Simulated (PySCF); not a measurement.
Gas-phase reaction: i-Si₄H₁₀ → c-Si₃H₆ + SiH₄

Energies from PySCF, thermal terms from the rigid-rotor harmonic-oscillator model, ideal gas at 1 bar. † marks an energy on the PBE0/def2-TZVP geometry and frequencies; other levels use their own. MP2 freezes the core. 6-31G* has spherical d functions here. All species are closed-shell singlets. B3LYP is the form with VWN-RPA correlation. c-Si₃H₆: computed as isolated molecules; such fragments, hydroxides, amides, oligomers or adducts are transient or little studied in the gas. MP2 isn't extrapolated to the basis-set limit; its ΔH°(298 K) is 149.8 kJ in def2-SVP and 149.7 kJ in def2-TZVPP. The harmonic model lacks anharmonicity and excited electronic states, which grow with temperature; levels with a mode under 35 cm⁻¹ are left out. Internal rotation in i-Si₄H₁₀ is treated as a harmonic vibration of one conformer, which makes the entropy rough.

ΔH° and ΔS° at 298 K: B3LYP/6-31G* 140 kJ, 99 J/K; HF/6-31G* 154 kJ, 97 J/K; M06-2X/def2-TZVP† 144 kJ, 103 J/K; MP2/def2-TZVPP† 150 kJ, 103 J/K; PBE/def2-SVP 139 kJ, 105 J/K; ωB97M-V/def2-TZVP† 147 kJ, 103 J/K.

### Question
With the heat capacities included, give log10 K (1 bar) at 500, 800, 1200, 1400, 1600 K from B3LYP/6-31G*, HF/6-31G*, M06-2X/def2-TZVP†, MP2/def2-TZVPP†, PBE/def2-SVP, ωB97M-V/def2-TZVP†.

### Answer
```csv
T (K),B3LYP/6-31G*,HF/6-31G*,M06-2X/def2-TZVP†,MP2/def2-TZVPP†,PBE/def2-SVP,ωB97M-V/def2-TZVP†
500,-9.5,-11.1,-9.7,-10.3,-9.1,-10.0
800,-4.2,-5.2,-4.2,-4.6,-3.8,-4.4
1200,-1.3,-2.0,-1.3,-1.5,-0.9,-1.4
1400,-0.5,-1.2,-0.5,-0.7,-0.2,-0.6
1600,0.1,-0.5,0.1,-0.1,0.4,0.1
```
